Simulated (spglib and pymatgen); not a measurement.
## La(SiPt)₂: a form to analyse

An unreduced description of a crystal follows.

```
CELL_PARAMETERS angstrom
      4.56671    -8.60395    -2.27477
     -5.75637     9.05984    -1.83783
      3.64112     2.14811    -0.81515
ATOMIC_POSITIONS crystal
  La 0.52388 0.13026 0.47884
  La 0.52388 0.63026 0.97884
  Pt 0.27388 0.63026 0.47884
  Pt 0.77388 0.63026 0.47884
  Pt 0.77388 0.13026 0.97884
  Pt 0.27388 0.13026 0.97884
  Si 0.90113 0.13026 0.47884
  Si 0.90113 0.63026 0.97884
  Si 0.14663 0.63026 0.97884
  Si 0.14663 0.13026 0.47884
```

### Question
What is the symmetry of this crystal? Give space group, standard cell and sites.

### Answer
Tetragonal, point group 4/mmm, Pearson symbol tI10; the primitive cell holds 5 atoms. Sites, in one of the equivalent choices of origin:

Space group I4/mmm (No. 139); a = 4.305 Å, b = 4.305 Å, c = 10.003 Å, α = 90.00°, β = 90.00°, γ = 90.00°

```json
[
 {"atom": "La", "site": "2a", "symmetry": "4/mmm", "x": "0.0000", "y": "0.0000", "z": "0.0000"},
 {"atom": "Si", "site": "4e", "symmetry": "4mm", "x": "0.0000", "y": "0.0000", "z": "0.3772"},
 {"atom": "Pt", "site": "4d", "symmetry": "-4m2", "x": "0.0000", "y": "0.5000", "z": "0.2500"}
]
```

Structure: Materials Project mp-4176, relaxed with DFT. Analysis: spglib and pymatgen, 0.01 Å.
